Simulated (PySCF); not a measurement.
Computed IR spectrum (relative IR intensity) of a molecule C₂H₂BFO₂. Geometry: B3LYP-D3(BJ)/def2-SVP. The values are those of a single conformer. Calculation: B3LYP-D3(BJ)/def2-SVP (PySCF). Harmonic, unscaled wavenumbers; measured fundamentals usually lie a few per cent lower.

ν (cm⁻¹): 174 (vw), 303 (w), 514 (vw), 626 (w), 929 (m), 992 (w), 1173 (m), 1303 (w), 1447 (w), 1548 (vs), 1912 (s), 3058 (vw), 3133 (vw) (against the strongest line: vs over 80 %, s over 45 %, m over 15 %, w over 4 %, vw less)

Q: Pick the molecule that these values belong to.
A. FB1OC=CO1
B. O=C1COB1F
C. O=C1CB(F)O1
D. OB1OC=C1F

A: B, O=C1COB1F
